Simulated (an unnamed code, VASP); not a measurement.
# Cross-check of CoSBr between VASP and the unnamed code, part 2 of 2

Aim: how closely do two programs agree when they are given the same cell, functional and k mesh? The cell is invented: As first built, before any earlier steps moved the atoms: it takes the CoSI structure with some of its atoms replaced by other elements, volume scaled by an estimate. It may not be a known or stable phase. The cell comes out of the VASP series on this material, whose earlier steps may have relaxed, scaled or displaced it; both programs get it as it stands.

VASP 6.6.1 and the unnamed code.

So far: Set-up; the unnamed code: band structure, r2SCAN.

In doubt: on Fe and Co compounds r2SCAN can change the orbital order between nearby geometries, unless the shell is half filled, which bears on forces and vibrations.

### 3. VASP: band structure, r2SCAN

Level of this step: r2SCAN, spin-polarised from a ferromagnetic start (one magnetic atom a cell); plane waves and PAW (Br, Co, S); invented cell (VASP).

The same cell, functional, mesh and smearing now go to VASP, with its own data sets and cutoff.

Lines of VASP's logs that name or quote its potential files are left out.

Contents of INCAR:

```
SYSTEM = CoSBr
PREC = Accurate
ENCUT = 400
EDIFF = 1E-06
NELM = 100
ISMEAR = -1
SIGMA = 0.05
LREAL = .FALSE.
ALGO = Normal
METAGGA = R2SCAN
LASPH = .TRUE.
NBANDS = 25
ISPIN = 2
MAGMOM = 0 2 0
LMAXMIX = 4
LORBIT = 11
LWAVE = .FALSE.
LCHARG = .FALSE.
```

Contents of POSCAR:

```
CoSBr
1.0
    2.9251588996     -1.6909333524     -0.1282729409
    2.9253323408      1.6906083442     -0.1220414468
   -1.6430246001      0.0151012464      6.3325752938
Br Co S
1 1 1
Direct
    0.7461857731      0.7411226816      0.2263676405
    0.9959714826      0.9952470590      0.9769557562
    0.2691667443      0.2711932593      0.7971526033
```

Contents of KPOINTS:

```
Automatic mesh
0
Gamma
7 7 3
0 0 0
```

Contents of KPOINTS_OPT:

```
Line mode
16
Line-mode
Reciprocal
  0.00000000   0.00000000  -0.50000000 X
  0.00000000   0.00000000   0.00000000 GAMMA

  0.00000000   0.00000000   0.00000000 GAMMA
  0.00000000   0.50000000   0.00000000 Y

  0.00000000   0.50000000  -0.50000000 L
  0.00000000   0.00000000   0.00000000 GAMMA

  0.00000000   0.00000000   0.00000000 GAMMA
  0.50000000   0.00000000   0.00000000 Z

  0.50000000   0.00000000  -0.50000000 N
  0.00000000   0.00000000   0.00000000 GAMMA

  0.00000000   0.00000000   0.00000000 GAMMA
  0.50000000   0.50000000   0.00000000 M

  0.50000000   0.50000000  -0.50000000 R
  0.00000000   0.00000000   0.00000000 GAMMA
```

PAW data sets: Br, Co and S (PBE family, release 64).

On the command line:

```
$ mpirun -np 1 vasp_std
```

Numbers of over 12 decimals in the logs are rounded to 6 here.

Output:

```text
[banner, memory and clock lines left out]
running    1 mpi-ranks, on    1 nodes
 distrk:  each k-point on    1 cores,    1 groups
 distr:  one band on    1 cores,    1 groups

 POSCAR found type information on POSCAR BrCoS
 POSCAR found :  3 types and       3 ions
|                                                                             |
|               ----> ADVICE to this user running VASP <----                  |
|                                                                             |
|     You enforced a specific xc type in the INCAR file but a different       |
|     [... a line on the potential file left out ...]
|     I HOPE YOU KNOW WHAT YOU ARE DOING!                                     |
|                                                                             |

 LDA part: xc-table for (None), standard interpolation
 POSCAR, INCAR and KPOINTS ok, starting setup
 FFT: planning ... GRIDC
 FFT: planning ... GRID_SOFT
 FFT: planning ... GRID
 WAVECAR not read
 entering main loop
       N       E                     dE             d eps       ncg     rms          rms(c)
DAV:   1     0.102757580887E+03    0.10276E+03   -0.78067E+03  7408   0.695E+02
DAV:   2    -0.304573308147E+02   -0.13321E+03   -0.12209E+03  8451   0.184E+02
DAV:   3    -0.417668401090E+02   -0.11310E+02   -0.11055E+02  9294   0.604E+01
DAV:   4    -0.419703829535E+02   -0.20354E+00   -0.20331E+00  9068   0.840E+00
DAV:   5    -0.419775246900E+02   -0.71417E-02   -0.71410E-02 10696   0.153E+00    0.210E+01
DAV:   6    -0.451779915164E+02   -0.32005E+01   -0.40919E+01  8885   0.104E+02    0.402E+01
DAV:   7    -0.351412110211E+02    0.10037E+02   -0.14363E+01  8847   0.657E+01    0.101E+01
DAV:   8    -0.352761590608E+02   -0.13495E+00   -0.14502E+00  9469   0.136E+01    0.494E+00
DAV:   9    -0.355716750598E+02   -0.29552E+00   -0.20629E-01 11178   0.462E+00    0.367E+00
DAV:  10    -0.357222033289E+02   -0.15053E+00   -0.17365E-01  9366   0.564E+00    0.152E+00
DAV:  11    -0.357625133465E+02   -0.40310E-01   -0.86580E-02 10404   0.281E+00    0.869E-01
DAV:  12    -0.357798813129E+02   -0.17368E-01   -0.52487E-02 10868   0.231E+00    0.433E-01
DAV:  13    -0.357837028104E+02   -0.38215E-02   -0.13451E-02 11172   0.707E-01    0.281E-01
DAV:  14    -0.357850150238E+02   -0.13122E-02   -0.62835E-03 10962   0.620E-01    0.216E-01
DAV:  15    -0.357856020869E+02   -0.58706E-03   -0.99385E-04 11649   0.276E-01    0.125E-01
DAV:  16    -0.357858170546E+02   -0.21497E-03   -0.61807E-04 11184   0.219E-01    0.648E-02
DAV:  17    -0.357858756902E+02   -0.58636E-04   -0.15507E-04 11693   0.792E-02    0.494E-02
DAV:  18    -0.357859219791E+02   -0.46289E-04   -0.23166E-04  9267   0.116E-01    0.318E-02
DAV:  19    -0.357859419872E+02   -0.20008E-04   -0.56015E-05 11873   0.631E-02    0.172E-02
DAV:  20    -0.357859502043E+02   -0.82171E-05   -0.33865E-05 10724   0.508E-02    0.783E-03
DAV:  21    -0.357859529291E+02   -0.27249E-05   -0.18641E-05 11827   0.308E-02    0.402E-03
DAV:  22    -0.357859535432E+02   -0.61407E-06   -0.55994E-06  4974   0.185E-02
   1 F= -.35785954E+02 E0= -.35785948E+02  d E =-.101702E-04  mag=     0.0001
 Start KPOINTS_OPT (optional k-point list driver)
k-point batch [1-74\112]
       N       E                     dE             ncg
DAV:   1     0.912732803484E+04   -0.13798E+05     7400
DAV:   2    -0.992922390944E+03   -0.10120E+05     8315
DAV:   3    -0.186313336955E+04   -0.87021E+03     9252
DAV:   4    -0.187895465181E+04   -0.15821E+02     8905
DAV:   5    -0.187950559184E+04   -0.55094E+00    10919
DAV:   6    -0.187952437350E+04   -0.18782E-01     9873
DAV:   7    -0.187952454174E+04   -0.16824E-03    10926
DAV:   8    -0.187952454306E+04   -0.13232E-05     6668
DAV:   9    -0.187952454338E+04   -0.32282E-06     6944
k-point batch [75-112\112]
       N       E                     dE             ncg
DAV:   1     0.171594682766E+05   -0.66491E+04     3808
DAV:   2     0.119355593951E+05   -0.52239E+04     4265
DAV:   3     0.114812954366E+05   -0.45426E+03     4670
DAV:   4     0.114729679586E+05   -0.83275E+01     4549
DAV:   5     0.114726735838E+05   -0.29437E+00     5669
DAV:   6     0.114726640936E+05   -0.94902E-02     5001
DAV:   7     0.114726640064E+05   -0.87192E-04     5640
DAV:   8     0.114726640058E+05   -0.60541E-06     3364
```

Parts of OUTCAR (step 3):

```text
ion  position               nearest neighbor table
   1  0.746  0.741  0.226-   2 2.50   2 2.50   2 2.50
   2  0.996  0.995  0.977-   3 2.25   3 2.25   3 2.25   1 2.50   1 2.50   1 2.50
   3  0.269  0.271  0.797-   2 2.25   2 2.25   2 2.25

  LATTYP: Found a triclinic cell.
 ALAT       =     3.3809199920
 B/A-ratio  =     1.0000719159
 C/A-ratio  =     1.9423482005
 COS(alpha) =     0.0031557253
 COS(beta)  =     0.2646993966
 COS(gamma) =     0.4998503683

 Subroutine GETGRP returns: Found  1 space group operations
 (whereof  1 operations were pure point group operations)

The static configuration has the point symmetry C_1 .

 Found     74 irreducible k-points:

   k-points           NKPTS =     74   k-points in BZ     NKDIM =     74   number of bands    NBANDS=     25

   dimension x,y,z NGX =    24 NGY =   24 NGZ =   48
   dimension x,y,z NGXF=    48 NGYF=   48 NGZF=   96

   ENCUT  =  400.0 eV  29.40 Ry    5.42 a.u.   5.51  5.51 10.67*2*pi/ulx,y,z

   NELECT =      22.0000    total number of electrons

 k-points in reciprocal lattice and weights: Automatic mesh
   0.00000000  0.00000000  0.00000000       0.007
   0.14285714  0.00000000  0.00000000       0.014
   0.28571429 -0.00000000  0.00000000       0.014
   0.42857143 -0.00000000  0.00000000       0.014
   0.00000000  0.14285714  0.00000000       0.014
   0.14285714  0.14285714  0.00000000       0.014
   0.28571429  0.14285714  0.00000000       0.014
   0.42857143  0.14285714  0.00000000       0.014
  -0.42857143  0.14285714  0.00000000       0.014
[...]
-0.28571429 -0.14285714  0.33333333       0.014
  -0.14285714 -0.14285714  0.33333333       0.014

 average (electrostatic) potential at core
       1 -67.0747       2 -89.4648       3 -90.7382

 E-fermi :   3.9477

 spin component 1
 k-point     1 :       0.0000    0.0000    0.0000
  band No.  band energies     occupation
    ...
      7       2.0579      1.00000
      8       2.0590      1.00000
      9       2.8489      1.00000
     10       2.8522      1.00000
     11       3.4392      0.99996
     12       5.8254      0.00000
     13       5.8292      0.00000
     14       9.6015      0.00000
     15      10.5816      0.00000
     16      13.0624      0.00000
    ...

 k-point     2 :       0.1429    0.0000    0.0000
  band No.  band energies     occupation
    ...
      7       1.7007      1.00000
      8       1.7806      1.00000
      9       2.5826      1.00000
     10       2.9412      1.00000
     11       3.4661      0.99993
     12       5.1295      0.00000
     13       5.6293      0.00000
     14      10.4749      0.00000
     15      11.3688      0.00000
     16      12.5430      0.00000
    ...

 k-point     3 :       0.2857   -0.0000    0.0000
  band No.  band energies     occupation
    ...
      7       1.2451      1.00000
      8       1.4745      1.00000
      9       2.5212      1.00000
     10       2.7898      1.00000
     11       3.0686      1.00000
     12       4.7493      0.00000
     13       5.3628      0.00000
     14      10.4389      0.00000
     15      11.5872      0.00000
     16      12.6581      0.00000
    ...

 k-point     4 :       0.4286   -0.0000    0.0000
  band No.  band energies     occupation
    ...
      7       0.8326      1.00000
      8       1.1455      1.00000
      9       2.4406      1.00000
     10       2.4981      1.00000
     11       2.8006      1.00000
     12       4.8078      0.00000
     13       5.2497      0.00000
     14       9.7956      0.00000
     15      11.0779      0.00000
     16      12.0729      0.00000
    ...

 k-point     5 :       0.0000    0.1429    0.0000
  band No.  band energies     occupation
    ...
      7       1.7003      1.00000
      8       1.7811      1.00000
      9       2.5834      1.00000
     10       2.9403      1.00000
     11       3.4657      0.99993
     12       5.1311      0.00000
     13       5.6295      0.00000
     14      10.4721      0.00000
     15      11.3701      0.00000
     16      12.5468      0.00000
    ...

 k-point     6 :       0.1429    0.1429    0.0000
  band No.  band energies     occupation
    ...
      7       1.7061      1.00000
      8       1.7772      1.00000
      9       2.5616      1.00000
     10       2.9366      1.00000
     11       3.4502      0.99995
     12       5.1689      0.00000
     13       5.6305      0.00000
     14      10.4782      0.00000
     15      11.3233      0.00000
     16      12.4604      0.00000
    ...

  Total       -1.1627962     -1.1684349     -0.9513608      0.0044168     -0.0008628      0.0032871
  in kB      -30.0750716    -30.2209134    -24.6064133      0.1142377     -0.0223146      0.0850199
  external PRESSURE =     -28.3007994 kB  Pullay stress =       0.0000000 kB

  energy-cutoff  :      400.00
  volume of cell :       61.95
      direct lattice vectors                 reciprocal lattice vectors
     2.925158900 -1.690933352 -0.128272941     0.172858446 -0.295815916  0.045554590
     2.925332341  1.690608344 -0.122041447     0.172830649  0.295632902  0.044136954
    -1.643024600  0.015101246  6.332575294     0.006832223 -0.000294621  0.159687001

 POSITION                                       TOTAL-FORCE (eV/Angst)
 -----------------------------------------------------------------------------------
      3.97881     -0.00538      1.24733        -0.014689      0.003569     -0.395276
      4.21964      0.01320      5.93743         0.006132     -0.003506      0.248405
      0.27094      0.01538      4.98041         0.008557     -0.000063      0.146871
 -----------------------------------------------------------------------------------
    total drift:                               -0.002202     -0.000603      0.004145

  FREE ENERGIE OF THE ION-ELECTRON SYSTEM (eV)
  ---------------------------------------------------
  free  energy   TOTEN  =       -35.7859535432 eV

  energy  without entropy=      -35.7859433730  energy(sigma->0) =      -35.78594846

 total charge
# of ion       s       p       d       tot
------------------------------------------
    1        1.618   3.261   0.034   4.913
    2        0.408   0.484   7.312   8.204
    3        1.346   2.308   0.000   3.654
--------------------------------------------------
tot          3.372   6.053   7.346  16.771

 magnetization (x)
# of ion       s       p       d       tot
------------------------------------------
    1        0.000  -0.000  -0.000  -0.000
    2        0.000  -0.000   0.000   0.000
    3       -0.000  -0.000   0.000  -0.000
--------------------------------------------------
tot          0.000  -0.000   0.000   0.000

[... 6 further parts left out ...]
```

The moments of the start collapse, so the state is non-magnetic; other starts or orders were not tried. Spin-orbit coupling is off here; it would split degenerate levels. Direct gaps are counted within one spin. At this level the cell is under a tension of 2.8 GPa, so at these settings it is away from equilibrium.

### 4. Comparison

Known differences besides the PAW data sets themselves: VASP keeps PBE cores, the unnamed code makes them for the functional; the data sets hold 30 valence electrons in the unnamed code (default PAW (the set named soft_2) files) and 22 in VASP; the cutoff is 500 eV in the unnamed code and 400 eV in VASP. Total energies have different zeros and are not compared.

Both answers:

```tsv
quantity	unnamed code	VASP	difference
pressure (GPa)	-2.61	-2.83	+0.22
```

Forces (eV/Å; atoms numbered as in POSCAR):

```tsv
atom	unnamed code x, y, z	VASP x, y, z
Br1	-0.016, 0.004, -0.400	-0.015, 0.004, -0.395
Co2	0.008, -0.004, 0.263	0.006, -0.004, 0.248
S3	0.008, 0.000, 0.137	0.009, 0.000, 0.147
```

The forces differ by 6.3 meV/Å r.m.s., which is 3.8 % of the r.m.s. force of 0.16 eV/Å (both taken over all components). The unnamed code's pressure holds a Pulay correction of 0.06 GPa; VASP's holds none.

### 5. Results

- difference in pressure (band structure, r2SCAN): 0.22 GPa
- r.m.s. force difference (band structure, r2SCAN): 6.3 meV/Å

The r.m.s. force difference is 6.3 meV/Å (band structure, r2SCAN), within the 12 meV/Å picked in this series as the mark of a large difference. How closely two codes agree says nothing of how well the functional describes the real material.

[Lines on the potential files, build, host, timing and source positions are cut from VASP's logs without a mark.]

[Logs are printed without paths, hosts, clocks, repeated set-up lines and the standing remarks that a program may print on its own settings, such as how far it seeks lower states.]

[Hosts, paths, dates, database ids (printed as entryN), source tags and the programs' standing remarks are cut or masked in the printed files.]
